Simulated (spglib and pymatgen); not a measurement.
## Er4Ga16Co3 structure problem

The cell below is in an arbitrary setting: basis, origin, orientation and order of atoms are not standard.

```
Er4Ga16Co3
1.0
    5.94313    -5.94313    10.91953
   -5.94313     0.00000   -10.91953
    5.94313     5.94313     0.00000
Co Er Ga
3 4 16
Direct
  0.60822   0.98033   0.77032
  0.60822   0.98033   0.27032
  0.60822   0.48033   0.27032
  0.30303   0.36995   0.96513
  0.91341   0.59071   0.07551
  0.30303   0.36995   0.46513
  0.91341   0.59071   0.57551
  0.22403   0.71195   0.63650
  0.04608   0.91819   0.98925
  0.80366   0.87121   0.96576
  0.41278   0.08945   0.57488
  0.49167   0.74797   0.90414
  0.99241   0.24871   0.90414
  0.49315   0.74945   0.40488
  0.72329   0.21121   0.13576
  0.82688   0.91765   0.48898
  0.22403   0.71195   0.13576
  0.72477   0.21269   0.63650
  0.38956   0.04301   0.05166
  0.99241   0.24871   0.40488
  0.60822   0.48033   0.55139
  0.17036   0.04247   0.55139
  0.60822   0.48033   0.98925
```

Question: Reduce this cell to its standard setting and name the space group.

Answer: Tetragonal, point group 4/mmm, Pearson symbol tP23; the primitive cell holds 23 atoms. Sites, in one of the equivalent choices of origin:

Space group P4/mmm (No. 123); a = 5.943 Å, b = 5.943 Å, c = 10.920 Å, α = 90.00°, β = 90.00°, γ = 90.00°

| atom | site | symmetry | x | y | z |
|---|---|---|---|---|---|
| Er | 4i | 2mm. | 0.0000 | 0.5000 | 0.1948 |
| Ga | 2h | 4mm | 0.5000 | 0.5000 | 0.2187 |
| Ga | 2g | 4mm | 0.0000 | 0.0000 | 0.1954 |
| Ga | 4j | m.2m | 0.2189 | 0.2189 | 0.0000 |
| Ga | 8r | ..m | 0.2504 | 0.2504 | 0.3842 |
| Co | 2e | mmm. | 0.0000 | 0.5000 | 0.5000 |
| Co | 1c | 4/mmm | 0.5000 | 0.5000 | 0.0000 |

The structure is the DFT-relaxed one (GGA, GGA+U or r2SCAN) of Materials Project entry mp-862806. By spglib and pymatgen, symprec 0.01 Å.
